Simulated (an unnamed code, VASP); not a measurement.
# Ta2NOF (Ta2NOF MXene monolayer) in two plane-wave programs

Aim: how closely do two programs agree when they are given the same cell, functional and k mesh? Of the first pair: The structure shown is the start of the unnamed-code relaxation below; VASP solves that cell, so the two are compared at the walk's first step.

Method: plane waves, with VASP 6.6.1 beside it; PBE with D3(BJ), in the unnamed code.

**1. Set-up**

The cell holds 5 atoms: 1 F, 2 Ta, 1 N and 1 O. Cell: a = 3.155 Å, b = 3.155 Å, c = 40.551 Å, α = 90.0°, β = 90.0°, γ = 120.0°. Vacuum lies along c.

Coordinates:

```
F Ta N O
1.0
     3.15458    0.00000    0.00000
    -1.57729    2.73195    0.00000
     0.00000    0.00000   40.55096
F Ta N O
1 2 1 1
Cartesian
  0.0000 1.8213 17.9000
  1.5773 0.9106 18.9454
  0.0000 1.8213 21.4348
  0.0000 0.0000 20.1901
  1.5773 0.9106 22.6510
```

**2. The unnamed code: relaxation, PBE with D3(BJ)**

The unnamed code runs on its default PAW (the set named soft_2) files.

The two programs are compared at the cell with which this relaxation starts, whose forces are those of its first step.

The input, input.yaml:

```yaml
crystal:
  lattice:
    - [3.15458, 0.0, 0.0]
    - [-1.57729, 2.7319464183, 0.0]
    - [0.0, 0.0, 40.5509642317]
  atoms:
    - { symbol: F, position: [0.3333333333, 0.6666666667, 0.4414198365] }
    - { symbol: Ta, position: [0.6666666667, 0.3333333333, 0.4671999046] }
    - { symbol: "N", position: [0.0, 0.0, 0.4978949386] }
    - { symbol: Ta, position: [0.3333333333, 0.6666666667, 0.5285899725] }
    - { symbol: O, position: [0.6666666667, 0.3333333333, 0.5585801635] }
  periodic: [true, true, false]
kpoints:
  mp_grid: { grid: [12, 12, 1] }
hamiltonian:
  xc: pbe
  dispersion: d3bj
scf:
  occupations: { method: fermi_dirac, width: 0.05 }
  convergence: { dr2_threshold: 1.0e-09 }
relax:
  f_tol: 0.004
  max_steps: 90
  cell: {}
output:
  write_potential: true
  write_density: true
  volumetric_format: npy
```

Launch:

```
dft run input.yaml --threads 2 --pin off --max-ram 3072MiB --backend cpu --events-out ev --progress --plain --runs-dir out
```

Numbers of over 12 decimals in the logs are rounded to 6 here.

What it wrote:

```text
Warning: relax.cell: scf.convergence.dr2_threshold = 1e-9 eV is looser than the 2.29788973243e-10 eV advised for a relaxation that steers and ends on the stress (1e-10 eV for each atom of the cell: 5, times the square of relax.cell.stress_2d_tol = 0.05 N/m over 14.8 Å (the atoms' height at the walk's start and 5 Å past either face), 3.390e-2 GPa, over a crystal's default 0.05). What an SCF threshold leaves in a stress goes as its square root, and in the free energy as the threshold itself, and one threshold admits the most on a small cell: [figures from the program's tests cut] Set scf.convergence.dr2_threshold to 2.29788973243e-10 eV or tighter. [rest of the remark cut]
Engine: dft, aarch64-unknown-linux-gnu
Pseudopotentials: kind: paw
Pseudopotential: F, paw, valence charge 7, recommended cutoff 420 eV (normal), F.paw
Pseudopotential: Ta, paw, valence charge 13, recommended cutoff 420 eV (normal), Ta.paw
Pseudopotential: N, paw, valence charge 5, recommended cutoff 420 eV (normal), N.paw
Pseudopotential: O, paw, valence charge 6, recommended cutoff 420 eV (normal), O.paw
Functional definition: PBE
  parameter kappa = 0.804
  parameter beta = 0.066725
  exchange = pbe_x(kappa = kappa, mu = beta*pi^2/3)
  correlation = pbe_c(beta = beta)
Crystal: 5 atoms, lattice volume = 349.474 Å³
Basis set: ecut = 420 eV, 6771 PW (Γ), exchange–correlation on 48×48×576 points (8 copies of the dense FFT grid, shifted against one another)
Bands: 27, of which v1, the nominal top of the filled ones, is band 22 counted from 1 (21 counted from 0)
Symmetry: 6 space group operations
Space group: P3m1 (ITA 156), of the structure as read, at distance tolerance 7.0e-5 Å
k-points: 19 of 144 (time reversal used)
Non-local potential: F, projectors of the file, l = 0: 2, l = 1: 2, l = 2: 1
Non-local potential: Ta, projectors of the file, l = 0: 3, l = 1: 2, l = 2: 2, l = 3: 1
Non-local potential: N, projectors of the file, l = 0: 2, l = 1: 2, l = 2: 1
Non-local potential: O, projectors of the file, l = 0: 2, l = 1: 2, l = 2: 1
PAW form: soft (Blöchl's): semilocal exchange-correlation on the pseudo side does not see the compensation charge
PAW one-centre angular grid: F, 110 points (default); XC on 64 Gauss nodes
PAW one-centre angular grid: Ta, 590 points (default); XC on 64 Gauss nodes
PAW one-centre angular grid: N, 110 points (default); XC on 64 Gauss nodes
PAW one-centre angular grid: O, 110 points (default); XC on 64 Gauss nodes
Initial density: superposition of atomic densities (neutral atoms: chi_scale 0, normalization atom), corrected by the library's trained network
Initial wavefunctions: pseudopotential atomic-orbital guess
Functional: x = pbe(κ = 0.804, μ = 0.219515), c = pbe(β = 0.066725)
SCF iter   1: F=—  HF=-21627.228914 eV  |F-HF|=—  |Δ(HF+E_count)|=         —  Δρ=5.31e-3  dr2=7.14e-1  ethr=1.77e-3  ⟨swp⟩=13.3  Hψ=4066  notcnv=0
preconditioner: auto → LDOS  [metal: Δε(μ)=0.105 eV  Ē_g=9.655 eV  σ=0.050 eV  W_gap=0.47  n_scr=24 (ndim 8)  ℏωp=10.1 eV  f_vac=0.810  D(μ)=2.50/eV (n_scr^D=14)  β→1.0]
SCF iter   2: F=—  HF=-21627.200236 eV  |F-HF|=—  |Δ(HF+E_count)|=   2.87e-2  Δρ=3.61e-3  dr2=2.42e-1  ethr=1.62e-3  ⟨swp⟩=3.4  Hψ=884  notcnv=0
SCF iter   3: F=—  HF=-21627.190027 eV  |F-HF|=—  |Δ(HF+E_count)|=   1.02e-2  Δρ=5.14e-4  dr2=1.79e-3  ethr=5.50e-4  ⟨swp⟩=2.5  Hψ=709  notcnv=0
SCF iter   4: F=—  HF=-21627.192131 eV  |F-HF|=—  |Δ(HF+E_count)|=   2.10e-3  Δρ=6.33e-4  dr2=2.15e-3  ethr=4.07e-6  ⟨swp⟩=4.0  Hψ=1513  notcnv=0
SCF iter   5: F=—  HF=-21627.191846 eV  |F-HF|=—  |Δ(HF+E_count)|=   2.84e-4  Δρ=1.85e-4  dr2=2.14e-4  ethr=4.07e-6  ⟨swp⟩=3.1  Hψ=962  notcnv=0
SCF iter   6: F=—  HF=-21627.191838 eV  |F-HF|=—  |Δ(HF+E_count)|=   8.70e-6  Δρ=1.01e-4  dr2=8.10e-5  ethr=4.85e-7  ⟨swp⟩=3.5  Hψ=1139  notcnv=0
SCF iter   7: F=—  HF=-21627.191797 eV  |F-HF|=—  |Δ(HF+E_count)|=   4.03e-5  Δρ=6.31e-5  dr2=1.87e-5  ethr=1.84e-7  ⟨swp⟩=3.5  Hψ=1099  notcnv=0
SCF iter   8: F=—  HF=-21627.191803 eV  |F-HF|=—  |Δ(HF+E_count)|=   5.41e-6  Δρ=3.68e-5  dr2=5.60e-6  ethr=4.26e-8  ⟨swp⟩=3.3  Hψ=1088  notcnv=0
SCF iter   9: F=—  HF=-21627.191796 eV  |F-HF|=—  |Δ(HF+E_count)|=   6.39e-6  Δρ=1.58e-5  dr2=1.19e-6  ethr=1.27e-8  ⟨swp⟩=3.1  Hψ=838  notcnv=0
SCF iter  10: F=—  HF=-21627.191795 eV  |F-HF|=—  |Δ(HF+E_count)|=   1.97e-6  Δρ=3.67e-6  dr2=1.04e-7  ethr=2.70e-9  ⟨swp⟩=3.0  Hψ=894  notcnv=0
[...]
SCF iter   4: F=—  HF=-21628.586334 eV  |F-HF|=—  |Δ(HF+E_count)|=   6.33e-6  Δρ=8.33e-6  dr2=2.66e-7  ethr=1.14e-9  ⟨swp⟩=3.8  Hψ=1261  notcnv=0
SCF iter   5: F=—  HF=-21628.586334 eV  |F-HF|=—  |Δ(HF+E_count)|=   7.12e-8  Δρ=2.79e-6  dr2=3.79e-8  ethr=6.04e-10  ⟨swp⟩=2.5  Hψ=774  notcnv=0
SCF iter   6: F=—  HF=-21628.586334 eV  |F-HF|=—  |Δ(HF+E_count)|=   1.86e-8  Δρ=1.06e-6  dr2=3.98e-9  ethr=8.61e-11  ⟨swp⟩=3.6  Hψ=1069  notcnv=0
SCF iter   7: F=-21628.586334 eV  HF=-21628.586334 eV  |F-HF|=1.75e-9  |Δ(HF+E_count)|=   3.32e-8  Δρ=2.48e-7  dr2=2.45e-10  ethr=2.27e-12  ⟨swp⟩=15.2  Hψ=5091  notcnv=0
SCF 7 converged in 7 iterations: F = -21628.586334 eV  dr2 = 2.45e-10
relax step   7: F+E_penalty+E_count = -21628.58633439 eV  Δ(F+E_penalty+E_count) = -4.118e-5 eV  max|allowed force component| = 1.545e-3 eV/Å  Δτ_max = 0.0022 Å  P = +0.008 N/m  Ω = 347.280 Å³  energy of the carried Pulay correction = +1.402e-3 eV  fix = [c, alpha, beta]  reactions: c +0.000 N/m  (7 SCF iters, accepted)
Initial wavefunctions: pseudopotential atomic-orbital guess (no wavefunctions were taken with the density)
iter 1 solved again at ethr=1.84e-7 eV; its pass at ethr=3.10e-3 eV (dr2=8.09e-5 eV) is discarded
SCF iter   1: F=—  HF=-21628.584866 eV  |F-HF|=—  |Δ(HF+E_count)|=         —  Δρ=2.58e-5  dr2=3.57e-7  ethr=1.84e-7  ⟨swp⟩=7.6  Hψ=6912  notcnv=0
preconditioner: auto → LDOS  [metal: Δε(μ)=0.123 eV  Ē_g=9.916 eV  σ=0.050 eV  W_gap=0.43  n_scr=24 (ndim 8)  ℏωp=10.2 eV  f_vac=0.814  D(μ)=1.34/eV (n_scr^D=10)  β→1.0]
SCF iter   2: F=—  HF=-21628.584840 eV  |F-HF|=—  |Δ(HF+E_count)|=   2.55e-5  Δρ=1.47e-5  dr2=5.92e-7  ethr=8.12e-10  ⟨swp⟩=4.7  Hψ=1645  notcnv=0
SCF iter   3: F=—  HF=-21628.584840 eV  |F-HF|=—  |Δ(HF+E_count)|=   5.77e-9  Δρ=7.24e-6  dr2=3.08e-7  ethr=8.12e-10  ⟨swp⟩=4.2  Hψ=1047  notcnv=0
SCF iter   4: F=—  HF=-21628.584840 eV  |F-HF|=—  |Δ(HF+E_count)|=   4.54e-8  Δρ=2.23e-6  dr2=1.31e-8  ethr=7.00e-10  ⟨swp⟩=2.4  Hψ=766  notcnv=0
SCF iter   5: F=-21628.584840 eV  HF=-21628.584840 eV  |F-HF|=2.17e-8  |Δ(HF+E_count)|=   5.22e-8  Δρ=5.23e-7  dr2=6.75e-10  ethr=2.27e-12  ⟨swp⟩=18.1  Hψ=6192  notcnv=0
SCF 8 converged in 5 iterations: F = -21628.584840 eV  dr2 = 6.75e-10
relax step   8: F+E_penalty+E_count = -21628.58484048 eV  Δ(F+E_penalty+E_count) = +1.494e-3 eV  max|allowed force component| = 1.593e-3 eV/Å  Δτ_max = 0.0000 Å  P = -0.020 N/m  Ω = 347.280 Å³  fix = [c, alpha, beta]  reactions: c -0.000 N/m  stress off target by 2.02e-2 N/m on what of the cell is left free  SCF on the basis re-selected at this cell (its energy is not comparable with the rows above)  (5 SCF iters)
basis re-selected at this cell: Δ(F+E_penalty+E_count) = +1.494e-3 eV, ΔP = -0.029 N/m vs the last step (what re-selecting the basis moved, of the pressure what is left beyond the Pulay correction that the steps carried, after the strain that the cell walked since its last selection, with what the two solves' SCF thresholds leave and, on support functions, any second-order correction that the steps lacked; it is no m [...]
WARN: The output density's exchange-correlation potential varies sharply where the density is thin. Do not read a vacuum level from v_tot or v_xc, or from such a field of the output density. On a cell that repeats whose density bears no net charge and no dipole along the vacuum's axis use v_es (v_loc + v_h of the components); under efield.dipole_correction with no amplitude use v_es + v_field, which holds any externa [...]
SCF converged after 5 iterations
Free energy (F): -21628.584840 eV
Harris-Foulkes:  -21628.584840 eV  (|F-HF|=2.17e-8)
Internal energy: -21628.574538 eV  (E = F + TS)
E sigma→0 (E₀):  -21628.579689 eV
Entropy (-TS):   -0.010303 eV (-2.061 meV/atom)
Fermi energy:    -4.508906 eV
--- Per-component energies (eV) ---
  E_band       = -1166.497617
  E_kinetic    = 1251.017222
  E_local      = -171174.931750  (includes V_loc(G=0)·N_el)
  E_nonlocal   = 196.584648
  E_hartree    = 84795.899943
  E_xc         = -652.170421
  E_vxc        = -683.094346  (∫ρ·V_xc dr)
  E_paw        = -17279.874731  (= ΣΔE_a)
  E_vpaw       = -347.880146  (= ΣTr[D̂ρ^β])
  E_aug_tail   = 0.004963  (compensation charges beyond the density's cutoff)
  E_ewald      = 81236.021835
  E_disp       = -1.126249  (pairwise vdW)
  E_smearing   = -0.010303  (= −TS)
  E_closure    = -0.000000  (closes the sum)
  Σ components = -21628.584840   (vs F -21628.584840, Δ=0.00e0)
--- Forces (eV/Å), atoms counted from 1 ---
  atom   1  F      0.00000000     0.00000000    -0.00159275
  atom   2  Ta     0.00000000     0.00000000     0.00140039
  atom   3  N     -0.00000000    -0.00000000     0.00020454
  atom   4  Ta     0.00000000     0.00000000    -0.00130140
  atom   5  O      0.00000000     0.00000000     0.00129141
  max |Σ_I F_I| component: 2.18e-6 eV/Å
--- 2D stress c σ (N/m, compression-positive) ---
       -0.020181       0.000000      -0.000000
        0.000000      -0.020181      -0.000000
       -0.000000      -0.000000      -0.000000
  P = ½ c Tr σ = -0.0202 N/m
--- Band table (eV; the first three rows and the last of 19) ---
  k-point 0: bands = [... 18 lower, -9.5008, -9.4649, -6.0426, -6.0426, -5.0443, -3.5395, -3.3798, -2.9594, ... 1 higher]
  k-point 1: bands = [... 18 lower, -9.5716, -9.2460, -6.2221, -5.8946, -4.9876, -3.4859, -3.3183, -2.8077, ... 1 higher]
  k-point 2: bands = [... 18 lower, -9.7107, -9.1378, -6.5987, -5.4644, -5.0041, -3.4137, -2.9222, -2.5052, ... 1 higher]
  k-point 18: bands = [... 18 lower, -9.7414, -9.5455, -5.5388, -5.2255, -4.7942, -2.6334, -2.4009, -1.5896, ... 1 higher]
  the weakly bound empty levels are not read free of the cell's end (no_gap_told)
--- Relaxed structure (7 steps of the walk, 7 accepted, 1 SCFs on fresh bases) ---
  F+E_penalty+E_count = -21628.58484048 eV   max|allowed force component| = 1.593e-3 eV/Å   (the final SCF, on the basis selected at the relaxed cell)
  cell:  # Å, volume = 347.2804 Å³
    - [3.144664, 0, 0]
    - [-1.572332, 2.723359, 0]
    - [0, 0, 40.5509642317]
  atoms:
    - { symbol: F, position: [0.333333, 0.666667, 0.437824] }
    - { symbol: Ta, position: [0.666667, 0.333333, 0.473093] }
    - { symbol: N, position: [1.0382785349865397e-18, 0, 0.498986] }
    - { symbol: Ta, position: [0.333333, 0.666667, 0.528865] }
    - { symbol: O, position: [0.666667, 0.333333, 0.554918] }
```

Elapsed: 86 s, on 2 threads of Arm Neoverse V1, shared host; peak memory 0.62 GiB.

In the SCF lines HF is the Harris–Foulkes energy and dr2 the Hartree energy of the density residual, in eV; the loop may stop once dr2 is under the threshold and the program's other checks hold. Hψ counts applications of the Hamiltonian.

**3. VASP: single point, PBE with D3(BJ), start cell, pair 1**

The same cell, functional, mesh and smearing now go to VASP, with its own data sets.

Lines of VASP's logs that name or quote its potential files are left out.

The input, INCAR:

```
SYSTEM = Ta2NOF
PREC = Accurate
ENCUT = 520
EDIFF = 1E-06
NELM = 120
ISMEAR = -1
SIGMA = 0.05
LREAL = .FALSE.
ALGO = Normal
GGA = PE
IVDW = 12
NBANDS = 26
LASPH = .TRUE.
LORBIT = 11
LWAVE = .FALSE.
LCHARG = .FALSE.
ISIF = 2
LDIPOL = .TRUE.
IDIPOL = 3
DIPOL = 0.5 0.5 0.499
LVHAR = .TRUE.
GGA_COMPAT = .FALSE.
NELMDL = -8
KPAR = 2
```

The input, POSCAR:

```
Ta2NOF
1.0
    3.1545800000      0.0000000000      0.0000000000
   -1.5772900000      2.7319460000      0.0000000000
    0.0000000000      0.0000000000     40.5509640000
F Ta N O
1 2 1 1
Direct
    0.3333334553      0.6666669107      0.4414198390
    0.6666667277      0.3333334553      0.4671999166
    0.3333334553      0.6666669107      0.5285899738
    0.0000000000      0.0000000000      0.4978949452
    0.6666667277      0.3333334553      0.5585801610
```

The input, KPOINTS:

```
Automatic mesh
0
Gamma
12 12 1
0 0 0
```

PAW data sets: F, Ta_pv, N and O (PBE family, release 64).

Launch:

```
mpirun -np 2 vasp_std
```

What it wrote:

```text
[banner, memory and clock lines left out]
running    2 mpi-ranks, on    1 nodes
 distrk:  each k-point on    1 cores,    2 groups
 distr:  one band on    1 cores,    1 groups

 POSCAR found type information on POSCAR F TaN O
 POSCAR found :  4 types and       5 ions
 LDA part: xc-table for (Slater+PW92), standard interpolation
 POSCAR, INCAR and KPOINTS ok, starting setup
 FFT: planning ... GRIDC
 FFT: planning ... GRID_SOFT
 FFT: planning ... GRID
 WAVECAR not read
 entering main loop
       N       E                     dE             d eps       ncg     rms          rms(c)
DAV:   1     0.364649360025E+03    0.36465E+03   -0.19287E+04  1244   0.119E+03
DAV:   2    -0.355396688602E+01   -0.36820E+03   -0.36109E+03  1384   0.295E+02
DAV:   3    -0.516412945985E+02   -0.48087E+02   -0.47726E+02  1246   0.107E+02
DAV:   4    -0.529405347775E+02   -0.12992E+01   -0.12810E+01  1310   0.187E+01
DAV:   5    -0.529725571316E+02   -0.32022E-01   -0.31850E-01  1310   0.256E+00
DAV:   6    -0.529735080051E+02   -0.95087E-03   -0.94656E-03  1352   0.456E-01
DAV:   7    -0.529735452853E+02   -0.37280E-04   -0.37161E-04  1320   0.816E-02
DAV:   8    -0.529735468576E+02   -0.15722E-05   -0.15713E-05  1200   0.174E-02    0.312E+01
DAV:   9    -0.477576820656E+02    0.52159E+01   -0.69320E+01  1244   0.484E+01    0.150E+01
DAV:  10    -0.534137656466E+02   -0.56561E+01   -0.11440E+02  1424   0.393E+01    0.128E+01
DAV:  11    -0.465071661784E+02    0.69066E+01   -0.75540E+01  1436   0.367E+01    0.669E+00
DAV:  12    -0.460877372613E+02    0.41943E+00   -0.12699E+01  1328   0.134E+01    0.326E+00
DAV:  13    -0.458583175304E+02    0.22942E+00   -0.82315E-01  1312   0.548E+00    0.155E+00
DAV:  14    -0.458079490576E+02    0.50368E-01   -0.55040E-01  1304   0.408E+00    0.774E-01
[...]
DAV:  22    -0.457971665344E+02   -0.27109E-04   -0.12095E-05  1096   0.215E-02    0.407E-03
DAV:  23    -0.457972149522E+02   -0.48418E-04   -0.72003E-06  1028   0.107E-02    0.176E-03
DAV:  24    -0.457972368615E+02   -0.21909E-04   -0.20313E-06   898   0.521E-03    0.153E-03
DAV:  25    -0.457972462596E+02   -0.93982E-05   -0.52296E-07   758   0.437E-03    0.928E-04
DAV:  26    -0.457972528789E+02   -0.66193E-05   -0.45808E-07   790   0.305E-03    0.763E-04
DAV:  27    -0.457972568238E+02   -0.39449E-05   -0.20754E-07   756   0.157E-03    0.538E-04
DAV:  28    -0.457972584404E+02   -0.16165E-05   -0.14669E-07   710   0.164E-03    0.292E-04
DAV:  29    -0.457972593262E+02   -0.88585E-06   -0.37247E-08   640   0.759E-04
   1 F= -.46896924E+02 E0= -.46885830E+02  d E =-.221863E-01
```

[end of part 1 of 2]

[Lines on the potential files, build, host, timing and source positions are cut from VASP's logs without a mark.]

[Logs are printed without paths, hosts, clocks, repeated set-up lines and the standing remarks that a program may print on its own settings, such as how far it seeks lower states.]

[Hosts, paths, dates, database ids (printed as entryN), source tags and the programs' standing remarks are cut or masked in the printed files.]

[VASP runs that did not converge can be left out without a line of their own.]
